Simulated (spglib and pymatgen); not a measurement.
# SmSBr structure problem

Space group P2₁/c (No. 14); a = 6.9289 Å, b = 7.0145 Å, c = 6.9013 Å, α = 90.00°, β = 99.52°, γ = 90.00°

```csv
atom,site,symmetry,x,y,z
Sm,4e,1,0.6807,0.4645,0.2904
S,4e,1,0.4463,0.2403,0.4921
Br,4e,1,0.0817,0.6205,0.2913
```

### Question
Which reflections appear in the electron diffraction pattern down [100]?

### Answer
one of each Friedel pair, out to 0.59 1/Å (kinematic intensities, thin crystal, no double diffraction; above 0.5 % of the strongest):

```json
[
 {"hkl": "011", "g (1/Å)": "0.205", "d (Å)": "4.885", "I (%)": "18"},
 {"hkl": "0 1 -1", "g (1/Å)": "0.205", "d (Å)": "4.885", "I (%)": "18"},
 {"hkl": "020", "g (1/Å)": "0.285", "d (Å)": "3.507", "I (%)": "28"},
 {"hkl": "002", "g (1/Å)": "0.294", "d (Å)": "3.403", "I (%)": "100"},
 {"hkl": "021", "g (1/Å)": "0.321", "d (Å)": "3.118", "I (%)": "3.5"},
 {"hkl": "0 2 -1", "g (1/Å)": "0.321", "d (Å)": "3.118", "I (%)": "3.5"},
 {"hkl": "022", "g (1/Å)": "0.409", "d (Å)": "2.442", "I (%)": "98"},
 {"hkl": "0 2 -2", "g (1/Å)": "0.409", "d (Å)": "2.442", "I (%)": "98"},
 {"hkl": "031", "g (1/Å)": "0.452", "d (Å)": "2.211", "I (%)": "1.5"},
 {"hkl": "0 3 -1", "g (1/Å)": "0.452", "d (Å)": "2.211", "I (%)": "1.5"},
 {"hkl": "013", "g (1/Å)": "0.463", "d (Å)": "2.159", "I (%)": "54"},
 {"hkl": "0 1 -3", "g (1/Å)": "0.463", "d (Å)": "2.159", "I (%)": "54"},
 {"hkl": "023", "g (1/Å)": "0.525", "d (Å)": "1.905", "I (%)": "0.7"},
 {"hkl": "0 2 -3", "g (1/Å)": "0.525", "d (Å)": "1.905", "I (%)": "0.7"},
 {"hkl": "040", "g (1/Å)": "0.570", "d (Å)": "1.754", "I (%)": "5.4"},
 {"hkl": "004", "g (1/Å)": "0.588", "d (Å)": "1.702", "I (%)": "51"}
]
```

Coordinates from mp-1208844 of the Materials Project (computed, not measured). By spglib and pymatgen, symprec 0.01 Å.
